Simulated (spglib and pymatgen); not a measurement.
**Ho5CoSb2: a form to analyse**

Ho₅CoSb₂: orthorhombic, a = 12.1143 Å, b = 8.6717 Å, c = 7.8813 Å, α = 90.00°, β = 90.00°, γ = 90.00°.

Task: Compute d for (122) and (012) and their interplanar angle.

Result: d(122) = 2.835 Å, d(012) = 3.588 Å, angle between normals 22.2°; both lie in the zone [2 -2 1].

Task: Compute d for (111) and (1 3 -2) and their interplanar angle.

Result: d(111) = 5.255 Å, d(1 3 -2) = 2.289 Å, angle between normals 79.9°; both lie in the zone [-5 3 2].

Task: Give the spacings of the planes (2 -2 3) and (112) and the angle between them.

Result: d(2 -2 3) = 2.107 Å, d(112) = 3.440 Å, angle between normals 52.7°; both lie in the zone [-7 -1 4].

Coordinates from mp-510594 of the Materials Project (computed, not measured). (spglib and pymatgen; tolerance 0.01 Å.)
